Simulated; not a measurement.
# 1T-SnSSe bilayer (like faces together) in a perpendicular field, part 2 of 2

Wanted: the out-of-plane response of the 1T-SnSSe bilayer (like faces together). A positive field points along +c.

Plane-wave DFT, PBE-D3(BJ), built-in PAW (the session's first sound run).

So far. Step 9 (Response, atoms held): The induced dipole is that of a conductor 10.31 Å thick. Step 10 (With spin-orbit coupling): The gap is 0.69 eV, with the valence edge 5.81 eV and the conduction edge 5.12 eV under the upper vacuum level.

## 11. With spin-orbit coupling, field 0.2 V/Å

The same in a field along the normal.

Contents of input.yaml:

```yaml
crystal:
  lattice:
    - [3.7492781679, 0.0, 0.0]
    - [-1.874639084, 3.2469701393, 0.0]
    - [0.0, 0.0, 26.9548025151]
  atoms:
    - { symbol: Se, position: [0.6666666667, 0.3333333333, 0.3338922626] }
    - { symbol: Sn, position: [0.0, 0.0, 0.3939609509] }
    - { symbol: S, position: [0.3333333333, 0.6666666667, 0.4480828569] }
    - { symbol: Se, position: [0.0, 0.0, 0.6661077374] }
    - { symbol: Sn, position: [0.3333333333, 0.6666666667, 0.6061044216] }
    - { symbol: S, position: [0.6666666667, 0.3333333333, 0.5519388429] }
kpoints:
  mp_grid: { grid: [12, 12, 1] }
  band_path: { path: [[0, 0, 0], [0.12, 0, 0]], npoints: 24 }
hamiltonian:
  xc: pbe
  pseudopotentials: { kind: paw_fr }
magnetization:
  noncollinear: true
  spin_orbit: true
scf:
  occupations: { method: fermi_dirac, width: 0.02585 }
  convergence: { dr2_threshold: 1.0e-09 }
efield:
  axis: 3
  dipole_correction: true
  ramp_position: 0.97
  ramp_width: 0.06
  amplitude: 0.2
output:
  write_potential: true
  write_density: true
  volumetric_format: npy
```

Launch:

```
$ dft run input.yaml --threads 4 --pin off --max-ram 6144MiB --backend cpu --events-out ev --progress --plain --runs-dir out
```

Run time: 56 s. Hardware: 4 threads of Intel Xeon Platinum 8559C (Emerald Rapids), shared host; peak memory 3 GiB.

This step gave:

- dipole along the normal: 0.1414 e·Å
- gap along the path: 1.315 eV
- smallest direct gap along the path: 1.315 eV
- gap, the smaller of path and mesh: 0.6566 eV

The dipole is 0.141 e·Å, and the gap 0.657 eV.

## 12. Spin splitting near the zone centre

This step: plane-wave DFT, PBE, fully relativistic PAW with spin-orbit coupling; spin splitting near the zone centre.

Levels that meet at the zone centre are followed outwards; a split that grows in proportion to k gives the Rashba parameter as ΔE/2k.

Numbers from this step:

* largest split over 2k that stays linear in k: 0.2446 eV Å

Groups of levels that meet at the zone centre and whose split, tested at two k, grows in proportion to k or stays under 1 meV; groups that fail this test are left out. Spin splitting, by row:

```csv
level at the first point (eV from the Fermi level),states,split at k = 0.029 1/A (eV),split over 2k (eV Å)
-2.256,2,2.00e-4,0
-1.648,2,0.0142,0.2446
-1.503,2,0.0135,0.2326
-1.202,2,0.0026,0.04479
-0.7236,2,0.0047,0.08096
-0.5827,2,0.007,0.1206
1,2,0.0026,0.04479
1.7,2,0.0033,0.05685
```

## 13. A changed input

This step: plane-wave DFT, PBE-D3(BJ), built-in PAW.

A run with a changed input: it repeats the earlier run at 0.1 V/Å with efield.dipole_correction from true to false and efield.ramp_width from 0.06 to 0.04.

input.yaml, the sections that differ from step 11:

```yaml
kpoints:
  mp_grid: { grid: [12, 12, 1] }
  band_path:
    path: [[0, 0, 0], [0.5, 0, 0], [0.33333333, 0.33333333, 0], [0, 0, 0]]
    npoints: 16
hamiltonian:
  xc: pbe
  dispersion: d3bj
scf:
  occupations: { method: fermi_dirac, width: 0.02585 }
  convergence: { dr2_threshold: 1.0e-10 }
efield:
  axis: 3
  dipole_correction: false
  ramp_position: 0.97
  ramp_width: 0.04
  amplitude: 0.1
# crystal, output: as in step 11
# magnetization: removed
```

The job ended after 8.8 s (4 threads; peak memory 1 GiB; 34 s of CPU time).

```csv
quantity,this run,earlier run,difference
dipole along the normal (e·Å),0.1165,0.07190,0.045
gap along the path (eV),0.8075,0.8358,-0.028
smallest direct gap along the path (eV),1.218,1.227,-0.0090
```

With the dipole correction off, the periodic images add a field of their own to the typed one.

What moves beyond 0.01 in its unit (for the dipole 0.5 % and 5e-5 e·Å): dipole along the normal (+0.0446 e·Å) and gap along the path (-0.0283 eV).

These numbers are not those of the isolated slab.

## 14. Varying the input: efield.amplitude = 0.02

Another changed input: it repeats the earlier run at 0.1 V/Å with efield.amplitude from 0.1 to 0.02.

Changes to input.yaml since step 13:

```diff
@@ -25,6 +25,6 @@
   axis: 3
-  dipole_correction: false
+  dipole_correction: true
   ramp_position: 0.97
-  ramp_width: 0.04
-  amplitude: 0.1
+  ramp_width: 0.06
+  amplitude: 0.02
 output:
```

It took 9 s on 4 threads; peak memory 1 GiB; 35 s of CPU time.

Numbers from this step:

```yaml
dipole_along_the_normal: 0.01640 e·Å
gap_along_the_path: 0.8383 eV
smallest_direct_gap_along_the_path: 1.222 eV
gap_the_smaller_of_path_and_mesh: 0.8383 eV
```

Electronic bands along the path, in eV, zero at the Fermi level of the run, which the smearing sets inside the gap:

```csv
point,band 33,band 34,band 35,band 36,band 37,band 38,band 39,band 40
Γ,-0.46,-0.46,-0.43,-0.43,1.08,1.76,2.80,2.91
halfway,-1.64,-0.96,-0.71,-0.59,1.42,1.63,3.74,3.98
M,-1.44,-1.16,-0.99,-0.82,0.41,0.66,3.68,3.81
halfway,-1.65,-1.46,-1.24,-1.07,1.22,1.31,4.58,4.76
K,-1.73,-1.53,-1.36,-1.11,1.53,1.58,4.69,4.94
halfway,-1.57,-1.46,-1.21,-0.67,1.74,1.92,4.43,4.46
Γ,-0.46,-0.46,-0.43,-0.43,1.08,1.76,2.80,2.91
```

```csv
quantity,this run,earlier run,difference
dipole along the normal (e·Å),0.01640,0.07190,-0.056
gap along the path (eV),0.8383,0.8358,0.0025
smallest direct gap along the path (eV),1.222,1.227,-0.0058
```

The applied field differs, and the slope found earlier predicts a dipole of 0.0164 e·Å; this run gives 0.0164 e·Å, in line with it.

## 15. Outcome

| Property | Result |
| --- | --- |
| gap without field | 0.827 eV |
| ionisation energy, upper face | 5.96 eV |
| electron affinity, upper face | 5.13 eV |
| step between the vacuum levels | -0.0375 eV |
| equivalent conductor thickness, atoms held | 10.3 Å |
| largest split over 2k that stays linear in k at 0.2 V/Å | 0.245 eV Å |

**Reading.** The induced dipole equals that of a perfect conductor 10.31 Å thick, while the outer atoms lie 8.95 Å apart; an out-of-plane ε follows only once a thickness t is chosen, by 1 − 1/ε = 10.31 Å / t. The two faces differ: the vacuum level above lies 0.04 eV lower than the one below. The gap goes from 0.83 eV to 0.70 eV at 0.35 V/Å. With the field reversed the gap is 0.69 eV at -0.2 V/Å. Semilocal functionals give gaps that are too small, and excitons are not included. The field series itself is without spin-orbit coupling.

[Logs are printed without paths, hosts, clocks, repeated set-up lines and the standing remarks that a program may print on its own settings, such as how far it seeks lower states.]

[Hosts, paths, dates, database ids (printed as entryN), source tags and the programs' standing remarks are cut or masked in the printed files.]

[Maps of the electrostatic potential energy from the program leave out the sawtooth potential of an applied field or a dipole correction, so their vacuum need not be flat; planar profiles and work functions include it.]
